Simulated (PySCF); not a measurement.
Gas-phase reaction: 2 Ga2O + 2 F2 ⇌ 4 GaF + O2

Method: PySCF energies plus ideal-gas RRHO corrections (1 bar). † marks an energy on the PBE0/def2-TZVP geometry and frequencies; other levels use their own. 6-31G* has spherical d functions here. Open shells (unrestricted): O2 (multiplicity 3); the rest are closed-shell singlets. Ga: all electrons, no relativistic terms. The harmonic model lacks anharmonicity and excited electronic states, which grow with temperature; levels with a mode under 35 cm⁻¹ are left out. Soft modes under 120 cm⁻¹ make the harmonic entropy rough for Ga2O.

ΔH° and ΔS° at 298 K: BLYP/def2-TZVP† -759 kJ, 138 J/K; HF/6-31G* -920 kJ, 129 J/K; HF/def2-TZVP† -925 kJ, 138 J/K; M06-2X/def2-TZVP† -773 kJ, 138 J/K.

Question: With the heat capacities included, give log10 K (1 bar) at 500, 600, 800, 1800, 2000 K from BLYP/def2-TZVP†, HF/6-31G*, HF/def2-TZVP†, M06-2X/def2-TZVP†.

Answer: 
| T (K) | BLYP/def2-TZVP† | HF/6-31G* | HF/def2-TZVP† | M06-2X/def2-TZVP† |
|---|---|---|---|---|
| 500 | 86.4 | 102.8 | 103.8 | 87.9 |
| 600 | 73.2 | 86.8 | 87.6 | 74.4 |
| 800 | 56.6 | 66.6 | 67.4 | 57.5 |
| 1800 | 28.7 | 32.9 | 33.5 | 29.1 |
| 2000 | 26.4 | 30.2 | 30.8 | 26.8 |
